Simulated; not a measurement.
## Input and output of a self-consistent single point for YIr₂ (Fd-3m, 6 atoms in the cell) (unnamed code)

Computed with PBEsol, PAW files made with PBE (plane waves; the unnamed code).

Input:

Input for a build of the unnamed code from before 0.2:
```yaml
# YIr2
crystal:
  lattice:
    - [0.000000, 3.747170, 3.747170]
    - [3.747170, 0.000000, 3.747170]
    - [3.747170, 3.747170, 0.000000]
  atoms:
    - { symbol: Y, position: [0.500000, 0.500000, 0.500000] }
    - { symbol: Y, position: [0.750000, 0.750000, 0.750000] }
    - { symbol: Ir, position: [0.625000, 0.125000, 0.125000] }
    - { symbol: Ir, position: [0.125000, 0.125000, 0.625000] }
    - { symbol: Ir, position: [0.125000, 0.625000, 0.125000] }
    - { symbol: Ir, position: [0.125000, 0.125000, 0.125000] }
kpoints:
  mp_grid:
    grid: [6, 6, 6]
hamiltonian:
  xc: pbesol
  pseudopotentials:
    paw: { folder: ./paw }
    kind: paw
scf:
  occupations:
    method: fermi_dirac
    width: 0.136
output:
  forces: true
  eigenvalues: true
  stress: true
```

Output, abridged:

```
WARN basis.ecutwfc = 420 eV, the default
scf.n_bands auto-derived: 55 (N_el = 90.0; filled up to band 45; 54 by the electrons, moments and atoms)
Pseudopotentials: kind: paw
Pseudopotential: Y, paw, valence charge 11
Pseudopotential: Ir, paw, valence charge 17
Crystal: 6 atoms, lattice volume = 105.230 Å³
Basis set: ecut = 420 eV, 2085 PW (Γ), exchange–correlation on 72×72×72 points (8 copies of the dense FFT grid, shifted against one another)
Bands: 55, of which v1, the nominal top of the filled ones, is band 45 counted from 1 (44 counted from 0)
Symmetry: 48 space group operations
Space group: Fd-3m (ITA 227), of the structure as read, at distance tolerance 4.7e-5 Å
k-points: 16 of 216
PAW frozen core: Y, regenerated for the run's functional, and the local potential with it
PAW frozen core: Ir, regenerated for the run's functional, and the local potential with it
Initial density: superposition of atomic densities (chi_scale 0.1, normalization cell, long waves kept (reshape's long-wave potential 0.00 eV rms))
Initial wavefunctions: pseudopotential atomic-orbital guess
Eigensolver: davidson
Functional: x = pbesol(κ = 0.804, μ = 0.12345679012345678), c = pbesol(β = 0.046)
SCF iter   1: F=—  HF=-54802.126996 eV  |F-HF|=—  |Δ(HF+E_count)|=         —  Δρ=1.32e-1  dr2=4.41e1  ethr=3.10e-3  ⟨swp⟩=5.0  Hψ=2723  notcnv=0
all-band conjugate gradients solve this SCF's bands
preconditioner: auto → Kerker (q_TF=auto, 2.658 Å⁻¹)
SCF iter   2: F=—  HF=-54798.211373 eV  |F-HF|=—  |Δ(HF+E_count)|=    3.92e0  Δρ=6.43e-2  dr2=1.11e1  ethr=3.10e-3  ⟨swp⟩=2.6  Hψ=1494  notcnv=0
SCF iter   3: F=—  HF=-54796.884170 eV  |F-HF|=—  |Δ(HF+E_count)|=    1.33e0  Δρ=1.14e-2  dr2=3.45e-1  ethr=3.10e-3  ⟨swp⟩=2.9  Hψ=1462  notcnv=0
SCF iter   4: F=—  HF=-54796.811932 eV  |F-HF|=—  |Δ(HF+E_count)|=   7.22e-2  Δρ=2.33e-3  dr2=3.55e-3  ethr=3.83e-4  ⟨swp⟩=2.7  Hψ=1465  notcnv=0
SCF iter   5: F=—  HF=-54796.812746 eV  |F-HF|=—  |Δ(HF+E_count)|=   8.14e-4  Δρ=7.79e-4  dr2=1.05e-3  ethr=3.95e-6  ⟨swp⟩=1.5  Hψ=969  notcnv=0
SCF iter   6: F=—  HF=-54796.812559 eV  |F-HF|=—  |Δ(HF+E_count)|=   1.87e-4  Δρ=1.35e-4  dr2=2.10e-5  ethr=1.17e-6  ⟨swp⟩=2.1  Hψ=1298  notcnv=0
SCF iter   7: F=—  HF=-54796.812555 eV  |F-HF|=—  |Δ(HF+E_count)|=   4.18e-6  Δρ=2.14e-5  dr2=1.16e-6  ethr=2.33e-8  ⟨swp⟩=2.1  Hψ=1372  notcnv=0
SCF iter   8: F=-54796.812555 eV  HF=-54796.812555 eV  |F-HF|=2.05e-8  |Δ(HF+E_count)|=   2.30e-7  Δρ=4.04e-6  dr2=3.00e-8  ethr=1.11e-10  ⟨swp⟩=6.1  Hψ=3312  notcnv=0
SCF 1 converged in 8 iterations: F = -54796.812555 eV  dr2 = 3.00e-8
SCF converged after 8 iterations
Free energy (F): -54796.812555 eV
Harris-Foulkes:  -54796.812555 eV  (|F-HF|=2.05e-8)
Internal energy: -54796.551151 eV  (E = F + TS)
E sigma→0 (E₀):  -54796.681853 eV
Entropy (-TS):   -0.261404 eV (-43.567 meV/atom)
Fermi energy:    19.474804 eV
--- Per-component energies (eV) ---
  E_band       = -726.835396
  E_kinetic    = 2800.601581
  E_local      = -7141.761041  (includes V_loc(G=0)·N_el)
  E_nonlocal   = 829.245879
  E_hartree    = 2718.945861
  E_xc         = -1275.205756
  E_vxc        = -1441.421912  (∫ρ·V_xc dr)
  E_paw        = -42047.853749  (= ΣΔE_a)
  E_vpaw       = -1211.390002  (= ΣTr[D̂ρ^β])
  E_aug_tail   = 0.001428  (compensation charges beyond the density's cutoff)
  E_ewald      = -10681.884295
  E_core_change = 1.358939  (= ΣΔE_core)
  E_smearing   = -0.261404  (= −TS)
  E_closure    = 0.000000  (closes the sum)
  Σ components = -54796.812555   (vs F -54796.812555, Δ=0.00e0)
--- Forces (eV/Å), atoms counted from 1 ---
  atom   1  Y     -0.00000000     0.00000000     0.00000000
   [... zero for the other atoms too ...]
  max |Σ_I F_I| component: 9.83e-18 eV/Å
--- Stress (GPa, compression-positive) ---
        0.128974       0.000000       0.000000
       -0.000000       0.128974      -0.000000
        0.000000      -0.000000       0.128974
  P = ⅓ Tr σ = 0.1290 GPa (1.290 kbar)
  The stress holds the Pulay correction. Without it, at fixed plane waves, as pw.x and ABINIT print it: P = 0.0855 GPa
--- Band table (eV; the first three rows and the last of 16) ---
  k-point 0: bands = ["-72.6317", "-72.5698", "-72.5698", "-72.5698", "-30.1182", "-29.6082", "-29.6082", "-29.6082", "-29.4181", "-29.4181", "-29.1540", "-29.1540", "-29.1540", "-29.1245", "-29.1245", "-29.1245", "-22.5866", "-22.4355", "-2.8506", [...]
  k-point 1: bands = ["-72.6286", "-72.5729", "-72.5698", "-72.5698", "-30.0833", "-29.6038", "-29.5932", "-29.5932", "-29.4095", "-29.4095", "-29.1976", "-29.1663", "-29.1663", "-29.1370", "-29.1370", "-29.1245", "-22.5783", "-22.4431", "-2.8584", [...]
  k-point 2: bands = ["-72.6212", "-72.5803", "-72.5698", "-72.5698", "-30.0040", "-29.5865", "-29.5631", "-29.5631", "-29.3762", "-29.3762", "-29.3027", "-29.2259", "-29.2259", "-29.1432", "-29.1432", "-29.1245", "-22.5584", "-22.4615", "-2.8728", [...]
  k-point 15: bands = ["-72.6008", "-72.6008", "-72.5698", "-72.5698", "-29.7799", "-29.7799", "-29.4629", "-29.4629", "-29.3682", "-29.3682", "-29.3192", "-29.3192", "-29.2314", "-29.2314", "-29.1634", "-29.1634", "-22.5091", "-22.5091", "-2.9380", [...]
```

The run converged in 8 iterations.

The starting cell comes from a database of computed structures (which also holds hypothetical and non-ambient phases and stackings), without a prior relaxation at this level. Its lattice was rescaled by a random factor within 2.5 % of one. Spin-orbit coupling is off. Spin polarisation is off. The unnamed code's pressure includes its estimate of the finite-basis (Pulay) stress.
